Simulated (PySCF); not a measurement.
Gas-phase reaction: SiH₄ + 2 F₂ → SiF₄ + 4 H

Energies from PySCF, thermal terms from the rigid-rotor harmonic-oscillator model, ideal gas at 1 bar. The comparison is the NASA 1993 polynomial table, which mixes measured and estimated data. † marks an energy on the PBE0/def2-TZVP geometry and frequencies; other levels use their own. 6-31G* has spherical d functions here. Open shells (unrestricted): H (multiplicity 2); the rest are closed-shell singlets.

PBE0/def2-SVP† gives ΔH°(298 K) = -674.7 kJ.

Task: What does HF/6-31G* give, and where does the table lie?

Result: HF/6-31G*: -1009.5 kJ. Table: -777.3 kJ.
